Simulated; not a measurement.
# Zr2C(OH)2 MXene monolayer in a perpendicular field, part 3 of 3

Wanted: the out-of-plane response of the Zr2C(OH)2 MXene monolayer. A positive field points along +c.

Plane-wave DFT, PBE-D3(BJ), built-in PAW (the session's first sound run).

So far. Step 8 (Single point, field 0.3 V/Å): The dipole is 0.214 e·Å.

### 9. Response, atoms held

This step: plane-wave DFT, PBE-D3(BJ), built-in PAW; response to a field along the normal, atoms held.

The dipoles give the slope, and the difference of two potentials shows where the field is screened.

Numbers from this step:

```yaml
equivalent_conductor_thickness_p_eps_0ae: 13.67 Å
distance_between_the_outer_atoms: 7.152 Å
```

The dipole of the cell by applied field:

```csv
applied field (V/Å),dipole of the cell (e·Å)
-0.050,-0.0354
0.000,0
0.050,0.0354
0.100,0.0708
0.200,0.142
0.300,0.214
```

Local field over the applied field, running mean. From the potentials at -0.05 and 0.05 V/Å; running mean over 2.5 Å. Local field over applied field against z:

z (Å), local field over applied field and a bar from the least value:
```
      4.5      0.904 #############################
      5.0      0.846 ############################
      5.5      0.759 #########################
      6.0      0.640 ######################
      6.5      0.487 ##################
      7.0      0.309 #############
      7.5      0.126 ########
      8.0     -0.025 ####
      8.5     -0.125 #
      9.0     -0.174 
      9.5     -0.179 
     10.0     -0.156 #
     10.5     -0.118 ##
     11.0     -0.084 ###
     11.5     -0.055 ###
     12.0     -0.031 ####
     12.5     -0.013 ####
     13.0     -0.024 ####
     13.5     -0.048 ####
     14.0     -0.074 ###
     14.5     -0.107 ##
     15.0     -0.145 #
     15.5     -0.175 
     16.0     -0.179 
     16.5     -0.146 #
     17.0     -0.060 ###
     17.5      0.075 #######
     18.0      0.253 ############
     18.5      0.435 #################
     19.0      0.597 #####################
     19.5      0.726 ########################
     20.0      0.823 ###########################
     20.5      0.889 #############################
     21.0      0.932 ##############################
```

The induced electron density oscillates, so the rows of the table below give means over windows of 0.5 Å about each position, cut where the curve ends. Its maxima inside the range that stand out by 2 % of the span (Å: e/Å³ per V/Å): 7.41: 0.00242, 9.64: 1.9e-4, 10.48: 4.4e-4, 13.83: 0.00112, 15.09: 0.00112, 16.07: 0.00101. Its minima: 9.08: -0.00101, 10.06: -0.00111, 11.32: -0.00112, 14.67: -4.4e-4, 15.51: -1.9e-4, 17.75: -0.00242.

Electrons, planar mean, per unit field. Table of induced electron density by z; means over each step:

z (Å), induced electron density (e/Å³ per V/Å) and a bar from the least value:
```
      4.5    0.00043 ##################
      5.0    0.00069 ###################
      5.5    0.00104 ######################
      6.0    0.00151 ########################
      6.5    0.00199 ############################
      7.0    0.00233 ##############################
      7.5    0.00239 ##############################
      8.0    0.00203 ############################
      8.5    0.00085 ####################
      9.0   -0.00071 ##########
      9.5   -0.00029 #############
     10.0   -0.00065 ###########
     10.5    0.00024 #################
     11.0   -0.00052 ############
     11.5   -0.00079 ##########
     12.0   -0.00018 ##############
     12.5   -0.00002 ###############
     13.0    0.00013 ################
     13.5    0.00055 ##################
     14.0    0.00081 ####################
     14.5   -0.00019 ##############
     15.0    0.00050 ##################
     15.5    0.00021 ################
     16.0    0.00082 ####################
     16.5   -0.00031 #############
     17.0   -0.00179 ####
     17.5   -0.00233 
     18.0   -0.00238 
     18.5   -0.00211 ##
     19.0   -0.00166 #####
     19.5   -0.00117 ########
     20.0   -0.00078 ##########
     20.5   -0.00050 ############
     21.0   -0.00034 #############
```

By hand: between -0.05 and 0.05 V/Å the dipole changes by 0.07084 e·Å, a slope of 0.7084 e·Å²/V. A perfect conductor of thickness t has p = ε₀AEt, so t = 180.95 × 0.7084 / 9.379 = 13.67 Å (e/ε₀ = 180.95 V·Å, A in Å²).

The induced dipole is that of a conductor 13.67 Å thick.

### 10. With spin-orbit coupling, k-mesh 12×12×1

This step: plane-wave DFT, PBE, fully relativistic PAW with spin-orbit coupling.

Heavy atoms split their bands by spin-orbit coupling, so this run uses fully relativistic files and two-component states.

The input, input.yaml:

```yaml
crystal:
  lattice:
    - [3.2908048008, 0.0, 0.0]
    - [-1.6454024004, 2.8499205564, 0.0]
    - [0.0, 0.0, 25.1516458357]
  atoms:
    - { symbol: H, position: [0.3333333333, 0.6666666667, 0.3578294661] }
    - { symbol: O, position: [0.3333333333, 0.6666666667, 0.3965101241] }
    - { symbol: Zr, position: [0.6666666667, 0.3333333333, 0.450649217] }
    - { symbol: C, position: [0.0, 0.0, 0.5] }
    - { symbol: Zr, position: [0.3333333333, 0.6666666667, 0.549350783] }
    - { symbol: O, position: [0.6666666667, 0.3333333333, 0.6034898759] }
    - { symbol: H, position: [0.6666666667, 0.3333333333, 0.6421705339] }
kpoints:
  mp_grid: { grid: [12, 12, 1] }
  band_path:
    path: [[0, 0, 0], [0.5, 0, 0], [0.33333333, 0.33333333, 0], [0, 0, 0]]
    npoints: 16
hamiltonian:
  xc: pbe
  pseudopotentials: { kind: paw_fr }
magnetization:
  noncollinear: true
  spin_orbit: true
scf:
  occupations: { method: fermi_dirac, width: 0.05 }
  convergence: { dr2_threshold: 1.0e-09 }
efield:
  axis: 3
  dipole_correction: true
  ramp_position: 0.97
  ramp_width: 0.06
  amplitude: 0
output:
  write_potential: true
  write_density: true
  volumetric_format: npy
```

Started as:

```
$ dft run input.yaml --threads 4 --pin off --max-ram 6144MiB --backend cpu --events-out ev --progress --plain --runs-dir out
```

Numbers of over 12 decimals in the logs are rounded to 6 here.

What it wrote:

```text
[...]
non-collinear run that drives no moment, with spin-orbit: no starting moment large enough to seed its density (crystal.atoms[].spin), no starting occupations that ask for one, no magnetisation constraint and no magnetic field, so the semilocal B_xc is pinned to zero
Crystal: 7 atoms, lattice volume = 235.886 Å³
Basis set: ecut = 420 eV, 4681 PW (Γ)
Bands: 56, of which v1, the nominal top of the filled ones, is band 42 counted from 1 (41 counted from 0)
Symmetry: 6 space group operations + 6 with time reversal
k-points: 19 of 144 (time reversal used)
Projection manifold: j_resolved (fully-relativistic pseudo-atomic orbitals)
[...]
SCF iter   1: F=—  HF=-9799.943790 eV  |F-HF|=—  |Δ(HF+E_count)|=         —  Δρ=8.44e-2  dr2=2.93e1  dr2_m=0.00e0 (ungated)  ethr=3.10e-3  |M|=0.00e0 ∫|m|=0.00e0 μB  |m|>n=0.0e0 m-floor=0.0e0 τ_xc=0.0e0  β_m=1.00  p=0.000 e·Å  D=1.31e-14 V/Å  ΔV_dip=-0.00 eV  dr2_dipole=1.18e-7  V_vac-E_F(+/−)=7.63/7.63 eV  ⟨swp⟩=8.1  Hψ=5649  notcnv=0  defer=23
[...]
spin=Noncollinear: LDOS preconditioning applied to the charge; magnetization (m_x, m_y, m_z) channels mix plain (no charge-response kernel on spin).
SCF iter   2: F=—  HF=-9848.217437 eV  |F-HF|=—  |Δ(HF+E_count)|=    4.83e1  Δρ=1.96e-1  dr2=1.92e3  dr2_m=0.00e0 (ungated)  ethr=3.10e-3  |M|=0.00e0 ∫|m|=0.00e0 μB  |m|>n=0.0e0 m-floor=0.0e0 τ_xc=0.0e0  β_m=0.23  p=0.000 e·Å  D=3.58e-5 V/Å  ΔV_dip=-0.00 eV  dr2_dipole=2.19e-7  V_vac-E_F(+/−)=-4.04/-4.04 eV  ⟨swp⟩=21.4  Hψ=18407  notcnv=0  defer=102  recentre
[...]
SCF iter  23: F=-9791.991971 eV  HF=-9791.991971 eV  |F-HF|=5.09e-11  |Δ(HF+E_count)|=  6.95e-10  Δρ=1.37e-7  dr2=3.63e-10  dr2_m=0.00e0 (ungated)  ethr=2.38e-12  |M|=0.00e0 ∫|m|=0.00e0 μB  |m|>n=0.0e0 m-floor=0.0e0 τ_xc=0.0e0  p=-0.000 e·Å  D=-3.23e-6 V/Å  ΔV_dip=0.00 eV  dr2_dipole=1.72e-11  V_vac-E_F(+/−)=2.06/2.06 eV  ⟨swp⟩=19.8  Hψ=5473  notcnv=0
SCF 1 converged in 23 iterations: F = -9791.991971 eV  dr2 = 3.63e-10
[...]
SCF converged after 23 iterations
Magnetization: |M| = 0.0000 μB,  M = (+0.0000, +0.0000, +0.0000) μB
Absolute magnetization: 0.0000 μB (∫|m|)
  site 0: m = (+0.0000, +0.0000, +0.0000) μB, |m| = 0.0000 μB  (R = 0.40 Å)
  site 1: m = (+0.0000, +0.0000, +0.0000) μB, |m| = 0.0000 μB  (R = 0.40 Å)
  site 2: m = (+0.0000, +0.0000, +0.0000) μB, |m| = 0.0000 μB  (R = 0.94 Å)
  site 3: m = (+0.0000, +0.0000, +0.0000) μB, |m| = 0.0000 μB  (R = 0.94 Å)
  site 4: m = (+0.0000, +0.0000, +0.0000) μB, |m| = 0.0000 μB  (R = 0.94 Å)
  site 5: m = (+0.0000, +0.0000, +0.0000) μB, |m| = 0.0000 μB  (R = 0.40 Å)
  site 6: m = (+0.0000, +0.0000, +0.0000) μB, |m| = 0.0000 μB  (R = 0.40 Å)
Free energy (F): -9791.991971 eV
[...]
Internal energy: -9791.968981 eV  (E = F + TS)
E sigma→0 (E₀):  -9791.980476 eV
Entropy (-TS):   -0.022990 eV (-3.284 meV/atom)
Fermi energy:    2.553828 eV
Dipole field:    D = 0.000002 V/Å  (p = 0.000002 e·Å, saw-weighted, corrected)
Work function:   Φ+ = 2.0646 eV   Φ− = 2.0647 eV
[...]
--- Band table (eV; the first three rows and the last of 19) ---
  k-point 0: bands = [... 38 lower, -0.1520, -0.1520, 2.3509, 2.3509, 2.4868, 2.4868, 2.7733, 2.7733, ... 10 higher]
  k-point 1: bands = [... 38 lower, -0.2097, -0.2097, 2.4568, 2.4568, 2.5567, 2.5567, 2.5720, 2.5720, ... 10 higher]
  k-point 2: bands = [... 38 lower, -0.3047, -0.3047, 1.9459, 1.9459, 2.7931, 2.7931, 2.8305, 2.8305, ... 10 higher]
  k-point 18: bands = [... 38 lower, -0.7385, -0.7385, 3.3562, 3.3562, 3.7338, 3.7338, 3.7800, 3.7800, ... 10 higher]
```

It took 1.9 min on 4 threads of Arm Neoverse V1, shared host; peak memory 1.6 GiB; 7.4 min of CPU time.

Numbers from this step:

```yaml
energy_at_zero_smearing: -9791.9805 eV
work_function_upper_face: 2.065 eV
dipole_along_the_normal: 2.50e-6 e·Å
```

The electronic bands at the labelled points (eV, zero at the Fermi level):

```csv
point,band 41,band 42,band 43,band 44,band 45,band 46,band 47,band 48
Γ,-0.20,-0.20,-0.07,-0.07,0.22,0.22,0.27,0.27
halfway,-1.24,-1.24,0.71,0.71,0.81,0.81,1.42,1.42
M,-2.23,-2.23,2.12,2.12,3.09,3.09,3.27,3.27
halfway,-0.97,-0.97,1.99,1.99,2.37,2.37,2.52,2.52
K,0.80,0.80,1.18,1.18,1.23,1.23,2.92,2.92
halfway,-0.55,-0.55,0.03,0.03,1.14,1.14,1.29,1.29
Γ,-0.20,-0.20,-0.07,-0.07,0.22,0.22,0.27,0.27
```

The work function of the upper face is 2.06 eV.

### 11. With spin-orbit coupling, k-mesh 12×12×1, field 0.1 V/Å

The same in a field along the normal.

input.yaml, as its differences from that of step 10:

```diff
@@ -15,5 +15,3 @@
   mp_grid: { grid: [12, 12, 1] }
-  band_path:
-    path: [[0, 0, 0], [0.5, 0, 0], [0.33333333, 0.33333333, 0], [0, 0, 0]]
-    npoints: 16
+  band_path: { path: [[0, 0, 0], [0.12, 0, 0]], npoints: 24 }
 hamiltonian:
@@ -32,3 +30,3 @@
   ramp_width: 0.06
-  amplitude: 0
+  amplitude: 0.1
 output:
```

What it wrote:

```text
[...]
Crystal: 7 atoms, lattice volume = 235.886 Å³
Basis set: ecut = 420 eV, 4681 PW (Γ)
Bands: 56, of which v1, the nominal top of the filled ones, is band 42 counted from 1 (41 counted from 0)
Symmetry: 6 space group operations + 6 with time reversal
k-points: 19 of 144 (time reversal used)
[...]
k-point 1: bands = [... 38 lower, -0.2151, -0.2151, 2.4485, 2.4497, 2.5460, 2.5523, 2.5689, 2.5741, ... 10 higher]
  k-point 2: bands = [... 38 lower, -0.3101, -0.3100, 1.9405, 1.9406, 2.7818, 2.7852, 2.8277, 2.8321, ... 10 higher]
  k-point 18: bands = [... 38 lower, -0.7439, -0.7438, 3.3506, 3.3507, 3.7266, 3.7302, 3.7729, 3.7763, ... 10 higher]
[key lines of the parts left out:]
SCF converged after 34 iterations
Magnetization: |M| = 0.0000 μB,  M = (+0.0000, +0.0000, +0.0000) μB
Free energy (F): -9791.995511 eV
Fermi energy:    2.548627 eV
Dipole field:    D = 0.054337 V/Å  (p = 0.070833 e·Å, saw-weighted, corrected)
```

Wall time 1.9 min (4 threads); peak memory 1.6 GiB; 7.5 min of CPU time.

Numbers from this step:

- energy at zero smearing: -9791.9840 eV
- dipole along the normal: 0.07083 e·Å

The dipole is 0.0708 e·Å.

### 12. The same run with other settings

This step: plane-wave DFT, PBE-D3(BJ), built-in PAW.

An input spoilt on purpose, to show how the run answers: it repeats the earlier run at 0.05 V/Å with efield.ramp_position from 0.97 to 0.475, and scf.max_iter set to 50.

input.yaml, the sections that differ from step 11:

```yaml
kpoints:
  mp_grid: { grid: [18, 18, 1] }
  band_path:
    path: [[0, 0, 0], [0.5, 0, 0], [0.33333333, 0.33333333, 0], [0, 0, 0]]
    npoints: 16
hamiltonian:
  xc: pbe
  dispersion: d3bj
scf:
  occupations: { method: fermi_dirac, width: 0.05 }
  convergence: { dr2_threshold: 1.0e-10 }
  max_iter: 50
efield:
  axis: 3
  dipole_correction: true
  ramp_position: 0.475
  ramp_width: 0.06
  amplitude: 0.05
# crystal, output: as in step 11
# magnetization: removed
```

What it wrote:

```text
Engine: dft, aarch64-unknown-linux-gnu
Pseudopotentials: kind: paw
Pseudopotential: H, paw, valence charge 1, recommended cutoff 420 eV (normal), H.paw
Pseudopotential: O, paw, valence charge 6, recommended cutoff 420 eV (normal), O.paw
Pseudopotential: Zr, paw, valence charge 12, recommended cutoff 420 eV (normal), Zr.paw
Pseudopotential: C, paw, valence charge 4, recommended cutoff 420 eV (normal), C.paw
Functional definition: PBE
  parameter kappa = 0.804
  parameter beta = 0.066725
  exchange = pbe_x(kappa = kappa, mu = beta*pi^2/3)
  correlation = pbe_c(beta = beta)
Crystal: 7 atoms, lattice volume = 235.886 Å³
Basis set: ecut = 420 eV, 4681 PW (Γ)
Bands: 28, of which v1, the nominal top of the filled ones, is band 21 counted from 1 (20 counted from 0)
Symmetry: 6 space group operations
k-points: 37 of 324 (time reversal used)
Non-local potential: H, projectors of the file, l = 0: 2, l = 1: 1
Non-local potential: O, projectors of the file, l = 0: 2, l = 1: 2, l = 2: 1
Non-local potential: Zr, projectors of the file, l = 0: 3, l = 1: 2, l = 2: 2, l = 3: 2
Non-local potential: C, projectors of the file, l = 0: 2, l = 1: 2, l = 2: 1
PAW form: soft (Blöchl's): semilocal exchange-correlation on the pseudo side does not see the compensation charge
PAW one-centre angular grid: H, 110 points (default); XC on 64 Gauss nodes
PAW one-centre angular grid: O, 110 points (default); XC on 64 Gauss nodes
PAW one-centre angular grid: Zr, 590 points (default); XC on 64 Gauss nodes
PAW one-centre angular grid: C, 110 points (default); XC on 64 Gauss nodes
Initial density: superposition of atomic densities (neutral atoms: chi_scale 0, normalization atom, screened)
Initial wavefunctions: pseudopotential atomic-orbital guess
Functional: x = pbe(κ = 0.804, μ = 0.219515), c = pbe(β = 0.066725)
Error: efield: ion 3 (C) at fractional coordinate 0.5000 along the field axis lies inside the sawtooth ramp with 2 of the planes that the density is read on at each end, [0.4639, 0.5461] — the ramp must sit in vacuum (an ion there feels the fictitious reversed slope); set or move the ramp (efield.ramp_position / ramp_width) or move the geometry
```

Run time: 0.25 s. Hardware: 4 threads; peak memory 0.33 GiB.

The run ended with an error.

The program's message: “Error: efield: ion 3 (C) at fractional coordinate 0.5000 along the field axis lies inside the sawtooth ramp with 2 of the planes that the density is read on at each end, [0.4639, 0.5461] — the ramp mu …”

The fault put into the input: the ramp among the atoms.

### 13. Varying the input

This step: plane-wave DFT, PBE-D3(BJ), built-in PAW, but for the change named below.

An input spoilt on purpose, to show how the run answers: it repeats the earlier run at 0.05 V/Å with hamiltonian.hubbard to sites: [species: Zr, l: d, u_eff: 20.0], and scf.max_iter set to 80.

input.yaml, as its differences from that of step 12:

```diff
@@ -21,2 +21,3 @@
   dispersion: d3bj
+  hubbard: { sites: [{ species: Zr, l: d, u_eff: 20.0 }] }
 scf:
@@ -24,3 +25,3 @@
   convergence: { dr2_threshold: 1.0e-10 }
-  max_iter: 50
+  max_iter: 80
 efield:
@@ -28,3 +29,3 @@
   dipole_correction: true
-  ramp_position: 0.475
+  ramp_position: 0.97
   ramp_width: 0.06
```

What it wrote:

```text
H: projections on atomic orbitals take those of the free atom 1s1, of charge +0.00 (hamiltonian.pseudopotentials.projection_atoms); the dataset's partial waves leave at most 1.2e-11 of an orbital's norm unspanned inside its sphere
O: projections on atomic orbitals take those of the free atom [He] 2s2 2p4, of charge +0.00 (hamiltonian.pseudopotentials.projection_atoms); the dataset's partial waves leave at most 1.9e-8 of an orbital's norm unspanned inside its sphere
Zr: projections on atomic orbitals take those of the free atom [Ar 3d10] 4s2 4p6 4d2 5s2, of charge +0.00 (hamiltonian.pseudopotentials.projection_atoms); the dataset's partial waves leave at most 4.4e-6 of an orbital's norm unspanned inside its sphere
C: projections on atomic orbitals take those of the free atom [He] 2s2 2p2, of charge +0.00 (hamiltonian.pseudopotentials.projection_atoms); the dataset's partial waves leave at most 3.7e-9 of an orbital's norm unspanned inside its sphere
[...]
Crystal: 7 atoms, lattice volume = 235.886 Å³
Basis set: ecut = 420 eV, 4681 PW (Γ)
Bands: 28, of which v1, the nominal top of the filled ones, is band 21 counted from 1 (20 counted from 0)
Symmetry: 6 space group operations
k-points: 37 of 324 (time reversal used)
[...]
SCF iter   1: F=—  HF=-9769.837852 eV  |F-HF|=—  |Δ(HF+E_count)|=         —  Δρ=1.19e-1  dr2=4.61e1  ethr=3.10e-3  p=0.021 e·Å  D=1.58e-2 V/Å  ΔV_dip=-0.40 eV  dr2_dipole=3.32e-4  V_vac-E_F(+/−)=3.88/3.14 eV  ⟨swp⟩=11.6  Hψ=6622  notcnv=0  defer=6
[...]
SCF iter  22: F=-9756.167513 eV  HF=-9756.167513 eV  |F-HF|=1.27e-11  |Δ(HF+E_count)|=  4.18e-11  Δρ=1.25e-7  dr2=3.60e-11  ethr=1.00e-12  p=0.028 e·Å  D=2.13e-2 V/Å  ΔV_dip=-0.54 eV  dr2_dipole=5.20e-14  V_vac-E_F(+/−)=3.53/2.92 eV  ⟨swp⟩=20.2  Hψ=5345  notcnv=0
SCF 1 converged in 22 iterations: F = -9756.167513 eV  dr2 = 3.60e-11
[...]
SCF converged after 22 iterations
Free energy (F): -9756.167513 eV
[...]
Internal energy: -9756.159340 eV  (E = F + TS)
E sigma→0 (E₀):  -9756.163426 eV
Entropy (-TS):   -0.008173 eV (-1.168 meV/atom)
Fermi energy:    2.822633 eV
Dipole field:    D = 0.021287 V/Å  (p = 0.027750 e·Å, saw-weighted, corrected)
Work function:   not extracted (applied field tilts the vacuum); planar V_es + V_field profile in the machine report
[...]
--- Band table (eV; the first three rows and the last of 37) ---
  k-point 0: bands = [... 17 lower, -3.2486, -1.9398, -1.9398, 1.7630, 2.5803, 3.6083, 3.6083, 4.4299, ... 3 higher]
  k-point 1: bands = [... 17 lower, -3.1259, -2.0508, -1.9337, 1.8739, 2.5261, 3.6583, 3.6620, 4.5564, ... 3 higher]
  k-point 2: bands = [... 17 lower, -2.8878, -2.3337, -1.9157, 2.1655, 2.4037, 3.7869, 3.8213, 4.7992, ... 3 higher]
  k-point 36: bands = [... 17 lower, -2.9039, -2.9038, -2.4900, 3.6612, 3.6615, 4.6907, 6.9545, 6.9650, ... 3 higher]
Occupation matrices written to <dir>
```

Wall time 25 s (4 threads); peak memory 0.75 GiB; 99 s of CPU time.

```csv
quantity,this run,earlier run,difference
dipole along the normal (e·Å),0.02775,0.03542,-0.0077
```

It moves by -0.00767 e·Å.

The fault (an enormous or negative U) shows in the results, which are not taken further.

### 14. Summary of results

| Property | Result |
| --- | --- |
| gap without field | none |
| work function, upper face | 2.06 eV |
| equivalent conductor thickness, atoms held | 13.7 Å |

**Reading.** The induced dipole equals that of a perfect conductor 13.67 Å thick, while the outer atoms lie 7.15 Å apart. There is no gap over 0.03 eV, with or without the field. The main runs have no spin polarisation; a magnetic state could lie lower and would change these results. The field series itself is without spin-orbit coupling. In 2 runs of the series (0.2 V/Å and 0.3 V/Å) the program warns that electrons reach the sawtooth's ramp, which makes dipole and work function less sure. The MXene's terminations sit over the metal atoms of its far layer; the site over carbon or nitrogen, which some compounds prefer, was not run.

[Logs are printed without paths, hosts, clocks, repeated set-up lines and the standing remarks that a program may print on its own settings, such as how far it seeks lower states.]

[Hosts, paths, dates, database ids (printed as entryN), source tags and the programs' standing remarks are cut or masked in the printed files.]

[Maps of the electrostatic potential energy from the program leave out the sawtooth potential of an applied field or a dipole correction, so their vacuum need not be flat; planar profiles and work functions include it.]
